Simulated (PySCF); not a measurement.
Gas-phase reaction: S2 + 3 O2 = 2 SO3

Method: PySCF energies (xtb for GFN2) plus ideal-gas RRHO corrections (1 bar). 'Table' is the NASA 1993 thermochemical table (part measured, part estimated). † marks an energy on the PBE0/def2-TZVP geometry and frequencies; other levels use their own. MP2 and CCSD(T) freeze the core. 6-31G* has spherical d functions here. Open shells (unrestricted): S2 (multiplicity 3), O2 (multiplicity 3); the rest are closed-shell singlets. GFN2 has no spin-polarisation term. MP2 isn't extrapolated to the basis-set limit; its ΔH°(298 K) is -525.1 kJ in def2-SVP and -972.9 kJ in def2-TZVPP. CCSD(T) isn't extrapolated to the basis-set limit; its ΔH°(298 K) is -425.6 kJ in def2-SVP and -842.2 kJ in def2-TZVPP. The harmonic model lacks anharmonicity and excited electronic states, which grow with temperature; levels with a mode under 35 cm⁻¹ are left out. The table's entry may be an old estimate for S2 (not checked at source).

| level | ΔH°(298 K), kJ | minus table | ΔG°(1400 K), kJ |
|---|---|---|---|
| table | -919.9 | - | -454.9 |
| CCSD(T)/def2-TZVPP† | -842.2 | 77.7 | -378.0 |
| GFN2-xTB | -1591.5 | -671.6 | -1137.8 |
| HF/6-31G* | -228.8 | 691.1 | 239.8 |
| MP2/def2-TZVPP† | -972.9 | -53.0 | -508.6 |
| PBE/def2-SVP | -523.1 | 396.8 | -69.3 |
| PBE/def2-TZVP† | -820.7 | 99.2 | -356.5 |
| r2SCAN/def2-TZVP† | -827.8 | 92.1 | -363.6 |
